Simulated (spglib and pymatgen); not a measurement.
Space group I4/mmm (No. 139); a = 4.499 Å, b = 4.499 Å, c = 14.833 Å, α = 90.00°, β = 90.00°, γ = 90.00°

```tsv
atom	site	symmetry	x	y	z
Cs	4e	4mm	0.0000	0.0000	0.3507
Ca	2a	4/mmm	0.0000	0.0000	0.0000
F	4c	mmm.	0.0000	0.5000	0.0000
F	4e	4mm	0.0000	0.0000	0.1521
```

**Question.** Which lines does a powder of this crystal give with Cu Kα radiation (λ = 1.54184 Å)?

**Answer.** Simulated powder pattern, Cu Kα, λ = 1.54184 Å (kinematic, ideal powder, no thermal factors, no anomalous dispersion; the 30 strongest lines at most, above 1 %, up to 2θ = 90°):

```json
[
 {"2θ (°)": "20.63", "d (Å)": "4.305", "I/Imax (%)": "22", "hkl": "(101)"},
 {"2θ (°)": "24.00", "d (Å)": "3.708", "I/Imax (%)": "14", "hkl": "(004)"},
 {"2θ (°)": "26.79", "d (Å)": "3.327", "I/Imax (%)": "100", "hkl": "(103)"},
 {"2θ (°)": "28.05", "d (Å)": "3.181", "I/Imax (%)": "66", "hkl": "(110)"},
 {"2θ (°)": "30.58", "d (Å)": "2.923", "I/Imax (%)": "9.2", "hkl": "(112)"},
 {"2θ (°)": "36.34", "d (Å)": "2.472", "I/Imax (%)": "19", "hkl": "(006)"},
 {"2θ (°)": "37.24", "d (Å)": "2.414", "I/Imax (%)": "39", "hkl": "(114)"},
 {"2θ (°)": "40.09", "d (Å)": "2.249", "I/Imax (%)": "39", "hkl": "(200)"},
 {"2θ (°)": "45.50", "d (Å)": "1.994", "I/Imax (%)": "6.2", "hkl": "(211)"},
 {"2θ (°)": "46.52", "d (Å)": "1.952", "I/Imax (%)": "20", "hkl": "(116)"},
 {"2θ (°)": "47.26", "d (Å)": "1.923", "I/Imax (%)": "8.9", "hkl": "(204)"},
 {"2θ (°)": "47.43", "d (Å)": "1.917", "I/Imax (%)": "10", "hkl": "(107)"},
 {"2θ (°)": "48.88", "d (Å)": "1.863", "I/Imax (%)": "38", "hkl": "(213)"},
 {"2θ (°)": "55.21", "d (Å)": "1.664", "I/Imax (%)": "20", "hkl": "(206)"},
 {"2θ (°)": "57.99", "d (Å)": "1.590", "I/Imax (%)": "12", "hkl": "(220)"},
 {"2θ (°)": "59.76", "d (Å)": "1.548", "I/Imax (%)": "4.3", "hkl": "(109)"},
 {"2θ (°)": "63.66", "d (Å)": "1.462", "I/Imax (%)": "3.8", "hkl": "(224)"},
 {"2θ (°)": "63.79", "d (Å)": "1.459", "I/Imax (%)": "8.8", "hkl": "(217)"},
 {"2θ (°)": "64.99", "d (Å)": "1.435", "I/Imax (%)": "8.2", "hkl": "(303)"},
 {"2θ (°)": "65.21", "d (Å)": "1.431", "I/Imax (%)": "3.5", "hkl": "(208)"},
 {"2θ (°)": "65.63", "d (Å)": "1.423", "I/Imax (%)": "11", "hkl": "(310)"},
 {"2θ (°)": "69.98", "d (Å)": "1.344", "I/Imax (%)": "8.2", "hkl": "(1 1 10)"},
 {"2θ (°)": "70.39", "d (Å)": "1.338", "I/Imax (%)": "9.2", "hkl": "(226)"},
 {"2θ (°)": "70.96", "d (Å)": "1.328", "I/Imax (%)": "10", "hkl": "(314)"},
 {"2θ (°)": "74.41", "d (Å)": "1.275", "I/Imax (%)": "4.6", "hkl": "(219)"},
 {"2θ (°)": "77.01", "d (Å)": "1.238", "I/Imax (%)": "3.9", "hkl": "(2 0 10)"},
 {"2θ (°)": "77.40", "d (Å)": "1.233", "I/Imax (%)": "9.0", "hkl": "(316)"},
 {"2θ (°)": "79.18", "d (Å)": "1.210", "I/Imax (%)": "9.7", "hkl": "(323)"},
 {"2θ (°)": "86.55", "d (Å)": "1.125", "I/Imax (%)": "3.8", "hkl": "(400)"},
 {"2θ (°)": "86.98", "d (Å)": "1.120", "I/Imax (%)": "4.2", "hkl": "(2 1 11)"}
]
```

Structure: Materials Project mp-15157, relaxed with DFT. (spglib and pymatgen; tolerance 0.01 Å.)
